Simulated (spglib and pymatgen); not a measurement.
CrAu₄: a form to analyse

Space group I4/m (No. 87); a = b = 6.4864 Å, c = 4.0763 Å, α = β = γ = 90.00°

| atom | site | symmetry | x | y | z |
|---|---|---|---|---|---|
| Cr | 2a | 4/m.. | 0.0000 | 0.0000 | 0.0000 |
| Au | 8h | m.. | 0.3976 | 0.2032 | 0.0000 |

Question: Compute the powder pattern for Cu Kα radiation (λ = 1.54184 Å).

Answer: Simulated powder pattern, Cu Kα, λ = 1.54184 Å (kinematic, ideal powder, no thermal factors, no anomalous dispersion; the 30 strongest lines at most, above 1 %, up to 2θ = 90°):

```tsv
2θ (°)	I/Imax (%)	hkl
19.35	5.8	(110)
25.81	7.9	(101)
27.50	4.2	(200)
38.07	100	(211)+(121)
39.29	1.1	(220)
44.15	33	(130)+(310)
44.45	16	(002)
48.90	1.2	(112)
53.07	1.5	(202)
55.86	2.2	(231)+(321)
63.37	1.8	(411)+(141)
64.22	11	(420)+(240)
64.45	22	(132)+(312)
77.16	26	(341)+(501)
77.59	13	(213)+(123)
81.44	11	(422)+(242)
```

Coordinates from mp-1070789 of the Materials Project (computed, not measured). Analysis: spglib and pymatgen, 0.01 Å.
